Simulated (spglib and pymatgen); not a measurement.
Simulated powder pattern, Cu Kα1, λ = 1.54056 Å (kinematic, ideal powder, no thermal factors, no anomalous dispersion; the 14 strongest lines at most, above 1 %, up to 2θ = 90°):

| 2θ (°) | I/Imax (%) |
|---|---|
| 29.66 | 100 |
| 30.24 | 62 |
| 31.43 | 47 |
| 31.79 | 22 |
| 40.32 | 13 |
| 40.75 | 11 |
| 45.31 | 29 |
| 46.34 | 15 |
| 48.16 | 11 |
| 51.99 | 12 |
| 54.86 | 18 |
| 55.21 | 12 |
| 58.64 | 14 |
| 61.15 | 15 |

Problem. Pick the candidate that matches the pattern.
A. Ba5Ho8Zn4O21, I4/m (No. 87), a = b = 13.8556 Å, c = 5.7398 Å, α = β = γ = 90.00°
B. Ba4Ho(CuO3)3, Pm-3n (No. 223), a = b = c = 8.1442 Å, α = β = γ = 90.00°
C. BaHo2CuO5, Pnma (No. 62), a = 12.2192 Å, b = 5.6885 Å, c = 7.2047 Å, α = β = γ = 90.00°
D. BaHo2CoO5, Pnma (No. 62), a = 12.3300 Å, b = 5.7412 Å, c = 7.1078 Å, α = β = γ = 90.00°

Solution. C, BaHo2CuO5, Pnma (No. 62), a = 12.2192 Å, b = 5.6885 Å, c = 7.2047 Å, α = β = γ = 90.00°

Other candidates: Ba5Ho8Zn4O21, DFT-relaxed, Materials Project mp-6795; BaHo2CoO5, DFT-relaxed, Materials Project mp-505037; Ba4Ho(CuO3)3, DFT-relaxed, Materials Project mp-1214501.

Structure: Materials Project mp-17878, relaxed with DFT. Analysis: spglib and pymatgen, 0.01 Å.
